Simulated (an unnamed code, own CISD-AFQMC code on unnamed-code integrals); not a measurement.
HAlCl, SMILES `[AlH-][Cl]` (lower singlet) (charge -1, multiplicity 1). This singlet lies 1.12 eV below the relaxed triplet at the level composite: frozen-core CCSD(T) with HF/aug-cc-pVQZ and the correlation energy extrapolated as X^-3 from aug-cc-pVTZ and aug-cc-pVQZ, plus CCSDT(Q) minus CCSD(T) in aug-cc-pVDZ // B3LYP-D3(BJ)/def2-TZVPD (unnamed code).

Cartesian coordinates (Å):
```xyz
3

Al    -0.3418     0.8551     0.0000
Cl     1.6660    -0.3299     0.0000
H     -1.3243    -0.5252     0.0000
```
Charge -1, spin multiplicity 1.

Frozen-core energies in aug-cc-pVDZ from the unnamed code at a geometry from B3LYP-D3(BJ)/def2-TZVPD; the HF reference has <S^2> = 0.00 (restricted, and unstable towards unrestricted orbitals) and the T1 diagnostic is 0.013.

| level | energy (Ha) | difference from CCSDTQ (mHa) |
|---|---|---|
| HF | -702.06627 | 259.26 |
| MP2 | -702.28690 | 38.62 |
| CCSD | -702.31713 | 8.39 |
| CCSD(T) | -702.32414 | 1.39 |
| CCSDT | -702.32497 | 0.55 |
| CCSDT(Q) | -702.32552 | 0.01 |
| phaseless AFQMC, CISD trial (own CISD-AFQMC code on the unnamed code integrals; ±0.20 mHa) | -702.32478 | 0.74 |
| CCSDTQ | -702.32553 | 0.00 |
